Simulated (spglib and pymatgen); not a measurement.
Space group P4/mbm (No. 127); a = b = 9.459 Å, c = 2.923 Å, α = β = γ = 90.00°

| atom | site | symmetry | x | y | z |
|---|---|---|---|---|---|
| Mg | 4g | m.2m | 0.3237 | 0.1763 | 0.0000 |
| Fe | 2a | 4/m.. | 0.0000 | 0.0000 | 0.0000 |
| B | 4g | m.2m | 0.1260 | 0.3740 | 0.0000 |
| Ir | 2c | m.mm | 0.0000 | 0.5000 | 0.5000 |
| Ir | 8j | m.. | 0.0707 | 0.2140 | 0.5000 |

The cell is strained by -2 % along [110]; perpendicular directions and fractional coordinates are kept.

Question: Which space group has the crystal after this change?

Answer: Orthorhombic, point group mmm (order 8, from 16), Pearson symbol oS40. (No energy is implied.) Sites in one of the equivalent settings:

Space group Cmmm (No. 65); a = 13.1102 Å, b = 13.3777 Å, c = 2.9229 Å, α = β = γ = 90.00°

```csv
atom,site,symmetry,x,y,z
Mg,4g,2mm,0.3237,0.0000,0.0000
Mg,4i,m2m,0.0000,0.1763,0.0000
Fe,4e,..2/m,0.2500,0.2500,0.0000
B,4g,2mm,0.1260,0.0000,0.0000
B,4i,m2m,0.0000,0.3740,0.0000
Ir,2d,mmm,0.5000,0.5000,0.5000
Ir,2c,mmm,0.0000,0.5000,0.5000
Ir,8q,..m,0.1077,0.3216,0.5000
Ir,8q,..m,0.1784,0.1077,0.5000
```

Coordinates from mp-1188243 of the Materials Project (computed, not measured). By spglib and pymatgen, symprec 0.01 Å.
